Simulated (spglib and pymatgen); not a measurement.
Space group C2/c (No. 15); a = 11.183 Å, b = 9.588 Å, c = 13.735 Å, α = γ = 90.00°, β = 113.19°

```csv
atom,site,symmetry,x,y,z
Pt,8f,1,0.1738,0.0808,0.5792
C,8f,1,0.3431,0.0610,0.5875
I,8f,1,0.2485,0.2170,0.2790
I,8f,1,0.4331,0.3892,0.0709
O,8f,1,0.0515,0.4515,0.4061
```

**Question.** Expand the sites to the full conventional cell.

**Answer.** 40 atoms, in fractional coordinates:

```csv
atom,x,y,z
Pt,0.1738,0.0808,0.5792
Pt,0.1738,0.9192,0.0792
Pt,0.3262,0.4192,0.4208
Pt,0.3262,0.5808,0.9208
Pt,0.6738,0.4192,0.0792
Pt,0.6738,0.5808,0.5792
Pt,0.8262,0.0808,0.9208
Pt,0.8262,0.9192,0.4208
C,0.1569,0.4390,0.4125
C,0.1569,0.5610,0.9125
C,0.3431,0.0610,0.5875
C,0.3431,0.9390,0.0875
C,0.6569,0.0610,0.9125
C,0.6569,0.9390,0.4125
C,0.8431,0.4390,0.0875
C,0.8431,0.5610,0.5875
I,0.2485,0.2170,0.2790
I,0.2485,0.7830,0.7790
I,0.2515,0.2830,0.7210
I,0.2515,0.7170,0.2210
I,0.7485,0.2830,0.7790
I,0.7485,0.7170,0.2790
I,0.7515,0.2170,0.2210
I,0.7515,0.7830,0.7210
I,0.0669,0.1108,0.9291
I,0.0669,0.8892,0.4291
I,0.4331,0.3892,0.0709
I,0.4331,0.6108,0.5709
I,0.5669,0.3892,0.4291
I,0.5669,0.6108,0.9291
I,0.9331,0.1108,0.5709
I,0.9331,0.8892,0.0709
O,0.0515,0.4515,0.4061
O,0.0515,0.5485,0.9061
O,0.4485,0.0485,0.5939
O,0.4485,0.9515,0.0939
O,0.5515,0.0485,0.9061
O,0.5515,0.9515,0.4061
O,0.9485,0.4515,0.0939
O,0.9485,0.5485,0.5939
```

Structure: Materials Project mp-558381, relaxed with DFT. Analysis: spglib and pymatgen, 0.01 Å.
